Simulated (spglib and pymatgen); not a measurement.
Space group Pnma (No. 62); a = 5.857 Å, b = 7.478 Å, c = 5.312 Å, α = β = γ = 90.00°

```
atom  site  symmetry       x       y       z
----  ----  --------  ------  ------  ------
Ho      4c       .m.  0.0829  0.2500  0.9807
Mn      4b        -1  0.0000  0.0000  0.5000
O       8d         1  0.1738  0.5577  0.1999
O       4c       .m.  0.4561  0.2500  0.1216
```

In the conventional cell, repeated periodically, the Mn atom at (0.0000, 0.0000, 0.5000) of the first cell is replaced by Sc; no atom relaxes.

Question: What space group results, and how do the sites split?

Answer: Triclinic, point group -1 (order 2, from 8), Pearson symbol aP20. Geometry alone; nothing is said of energy. Sites in one of the equivalent settings:

Space group P-1 (No. 2); a = 5.3121 Å, b = 5.8568 Å, c = 7.4778 Å, α = β = γ = 90.00°

```csv
atom,site,symmetry,x,y,z
Ho,2i,1,0.9807,0.0829,0.2500
Ho,2i,1,0.5193,0.5829,0.2500
Mn,1f,-1,0.5000,0.0000,0.5000
Mn,1g,-1,0.0000,0.5000,0.5000
Mn,1c,-1,0.0000,0.5000,0.0000
Sc,1d,-1,0.5000,0.0000,0.0000
O,2i,1,0.6999,0.3262,0.4423
O,2i,1,0.1999,0.1738,0.5577
O,2i,1,0.1999,0.1738,0.9423
O,2i,1,0.6999,0.3262,0.0577
O,2i,1,0.1216,0.4561,0.2500
O,2i,1,0.6216,0.0439,0.7500
```

Structure: Materials Project mp-22081, relaxed with DFT. Worked out with spglib and pymatgen to 0.01 Å.
